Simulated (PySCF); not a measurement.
Gas-phase reaction: 3 BF + 2 (HBO2)3 + 3 O = 3 BF(OH)2 + 3 B2O3

Method: PySCF energies (xtb for GFN2) plus ideal-gas RRHO corrections (1 bar). S°(298 K) at PBE0/def2-TZVP differs from the NASA 1993 table for (HBO2)3 (+10 J/mol/K); whether the harmonic model or the table's entry is off was not settled. † marks an energy on the PBE0/def2-TZVP geometry and frequencies; other levels use their own. 6-31G* has spherical d functions here. Open shells (unrestricted): O (multiplicity 3, electronic degeneracy 9); the rest are closed-shell singlets. GFN2 has no spin-polarisation term. Spin-orbit splitting is ignored; it lowers the true energy and changes the entropy of O. B3LYP is the form with VWN-RPA correlation. BF(OH)2: computed as isolated molecules; such fragments, hydroxides, amides, oligomers or adducts are transient or little studied in the gas. The harmonic model lacks anharmonicity and excited electronic states, which grow with temperature; levels with a mode under 35 cm⁻¹ are left out. Internal rotation in (HBO2)3, BF(OH)2 is treated as a harmonic vibration of one conformer, which makes the entropy rough. Soft modes under 120 cm⁻¹ make the harmonic entropy rough for B2O3. Warning, point group unlike the PBE0 one: B2O3 (GFN2-xTB).

ΔH° and ΔS° at 298 K: B3LYP/6-31G* -1608 kJ, -114 J/K; BLYP/def2-TZVP† -1762 kJ, -119 J/K; GFN2-xTB -3331 kJ, -118 J/K; HF/def2-TZVP† -838 kJ, -119 J/K; M06-2X/def2-TZVP† -1565 kJ, -119 J/K.

### Question
With the heat capacities included, give log10 K (1 bar) at 500, 1000, 1200, 1600, 1800 K from B3LYP/6-31G*, BLYP/def2-TZVP†, GFN2-xTB, HF/def2-TZVP†, M06-2X/def2-TZVP†.

### Answer
```
T (K)  B3LYP/6-31G*  BLYP/def2-TZVP†  GFN2-xTB  HF/def2-TZVP†  M06-2X/def2-TZVP†
-----  ------------  ---------------  --------  -------------  -----------------
500           161.9            177.7     341.8           81.2              157.2
1000           77.5             85.2     167.5           37.0               75.0
1200           63.3             69.7     138.4           29.5               61.2
1600           45.5             50.2     102.0           20.1               43.8
1800           39.6             43.7      89.8           16.9               38.0
```
